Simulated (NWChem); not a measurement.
System meant: CH₃ClSZn; SMILES C[S][Zn][Cl]

NWChem input:

```
start job
memory heap 200 mb stack 900 mb global 1100 mb
geometry units angstroms noautoz
  Zn     0.236170    -0.581792     0.019332
  Cl     0.327301    -2.688122    -0.058491
  S      0.160826     1.583024     0.098211
  C     -1.641002     1.876315    -0.031537
  H     -2.056341     1.510282    -0.980589
  H     -1.775406     2.966637     0.000601
  H     -2.196698     1.440210     0.810008
end
basis spherical
  Zn library def2-svp
  Cl library def2-svp
  S library def2-svp
  C library def2-svp
  H library def2-svp
end
dft
  xc xpbe96 cpbe96
  iterations 4
  mulliken
end
task dft energy
```

End of the output:

```
    Atom       Charge   Shell Charges
 -----------   ------   -------------------------------------------------------
    1 Zn  30    29.61   2.00  2.00  1.95  0.71  0.22  5.99  5.91  0.87  7.73  2.22  0.00
    2 Cl  17    17.24   2.00  1.96  1.07  0.84  5.82  2.25  3.28  0.02
    3 S   16    16.06   2.00  1.95  1.00  0.69  5.81  1.90  2.63  0.07
    4 C    6     6.18   1.96  0.60  0.34  1.86  1.35  0.07
    5 H    1     0.97   0.64  0.26  0.07
    6 H    1     0.96   0.63  0.26  0.07
    7 H    1     0.97   0.64  0.26  0.07

 center of mass
 --------------
 x =   0.06344056 y =  -0.14980275 z =   0.00000000

 moments of inertia (a.u.)
 ------------------
        1464.881695351635           0.000001704898           0.000000000000
           0.000001704898         133.379517890822           0.000000000000
           0.000000000000           0.000000000000        1586.633373388843

     Multipole analysis of the density
     ---------------------------------

     L   x y z        total         alpha         beta         nuclear
     -   - - -        -----         -----         ----         -------
     0   0 0 0      0.000000    -36.000000    -36.000000     72.000000

     1   1 0 0     -0.438507     -0.219254     -0.219254     -0.000000
     1   0 1 0      0.615175      0.307588      0.307588     -0.000000
     1   0 0 1     -0.000000     -0.000000     -0.000000      0.000000

     2   2 0 0    -33.074474    -54.501477    -54.501477     75.928481
     2   1 1 0     -3.647093      8.462357      8.462357    -20.571807
     2   1 0 1     -0.000000     -0.000000     -0.000000      0.000000
     2   0 2 0    -38.928851   -399.204939   -399.204939    759.481028
     2   0 1 1     -0.000000     -0.000000     -0.000000      0.000000
     2   0 0 2    -34.178774    -19.973777    -19.973777      5.768779

 ------------------------------------------------------------------------
 dft energy failed                                                                                  0
 ------------------------------------------------------------------------
 ------------------------------------------------------------------------
  current input line :
    24: task dft energy
 ------------------------------------------------------------------------
 ------------------------------------------------------------------------
 This type of error is most commonly associated with calculations not reaching convergence criteria
 ------------------------------------------------------------------------
 For more information see the NWChem manual at https://nwchemgit.github.io

0:dft energy failed:Received an Error in Communication
```

**Question.** What is wrong, and how is it mended?

**Answer.** Convergence was not reached. Cause: the SCF was allowed too few iterations. This input runs:
```
start job
memory heap 200 mb stack 900 mb global 1100 mb
geometry units angstroms noautoz
  Zn     0.236170    -0.581792     0.019332
  Cl     0.327301    -2.688122    -0.058491
  S      0.160826     1.583024     0.098211
  C     -1.641002     1.876315    -0.031537
  H     -2.056341     1.510282    -0.980589
  H     -1.775406     2.966637     0.000601
  H     -2.196698     1.440210     0.810008
end
basis spherical
  * library def2-svp
end
dft
  xc xpbe96 cpbe96
  iterations 150
  mulliken
end
task dft energy
```
It converges to -2676.52659 Ha (PBE/def2-SVP).
